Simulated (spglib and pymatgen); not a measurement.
Space group Pnma (No. 62); a = 5.5887 Å, b = 7.8786 Å, c = 5.5592 Å, α = β = γ = 90.00°

| atom | site | symmetry | x | y | z |
|---|---|---|---|---|---|
| La | 4c | .m. | 0.0335 | 0.2500 | 0.9923 |
| Ga | 4b | -1 | 0.0000 | 0.0000 | 0.5000 |
| O | 8d | 1 | 0.2152 | 0.5412 | 0.2162 |
| O | 4c | .m. | 0.4846 | 0.2500 | 0.0766 |

All O atoms are moved by 0.15 Å along [110], the rest is kept.

Question: What space group results, and how do the sites split?

Answer: Monoclinic, point group m (order 2, from 8), Pearson symbol mP20. Sites in one of the equivalent settings:

Space group Pc (No. 7); a = 7.8786 Å, b = 5.5592 Å, c = 5.5887 Å, α = β = γ = 90.00°

| atom | site | symmetry | x | y | z |
|---|---|---|---|---|---|
| La | 2a | 1 | 0.7500 | 0.2423 | 0.4665 |
| La | 2a | 1 | 0.2500 | 0.7423 | 0.0335 |
| Ga | 2a | 1 | 0.5000 | 0.7500 | 0.5000 |
| Ga | 2a | 1 | 0.0000 | 0.2500 | 0.0000 |
| O | 2a | 1 | 0.4743 | 0.4662 | 0.3003 |
| O | 2a | 1 | 0.5567 | 0.0338 | 0.7308 |
| O | 2a | 1 | 0.0567 | 0.4662 | 0.3003 |
| O | 2a | 1 | 0.9743 | 0.0338 | 0.7308 |
| O | 2a | 1 | 0.2655 | 0.1734 | 0.0001 |
| O | 2a | 1 | 0.7655 | 0.3266 | 0.0310 |

The structure is the DFT-relaxed one (GGA, GGA+U or r2SCAN) of Materials Project entry mp-5837. By spglib and pymatgen, symprec 0.01 Å.
